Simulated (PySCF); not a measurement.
Gas-phase reaction: 6 GeO + 2 H2O2 ⇌ 5 GeO2 + GeH4

Method: PySCF energies plus ideal-gas RRHO corrections (1 bar). † marks an energy on the PBE0/def2-TZVP geometry and frequencies; other levels use their own. MP2 freezes the core. 6-31G* has spherical d functions here. All species are closed-shell singlets. B3LYP is the form with VWN-RPA correlation. Ge: all electrons, no relativistic terms. GeO2: computed as isolated molecules; such fragments, hydroxides, amides, oligomers or adducts are transient or little studied in the gas. MP2 isn't extrapolated to the basis-set limit.

```csv
level,"ΔH°(298 K), kJ"
B3LYP/6-31G*,260
MP2/def2-TZVPP†,-29
PBE/def2-TZVP†,37
PBE0/def2-QZVP†,[?]
PBE0/def2-TZVP,[?]
r2SCAN/def2-TZVP†,-4
ωB97X-V/def2-TZVP†,[?]
```

Task: Some entries are withheld; supply them.

Result: 
- PBE0/def2-QZVP†, ΔH°(298 K), kJ: 102
- PBE0/def2-TZVP, ΔH°(298 K), kJ: 79
- ωB97X-V/def2-TZVP†, ΔH°(298 K), kJ: 95
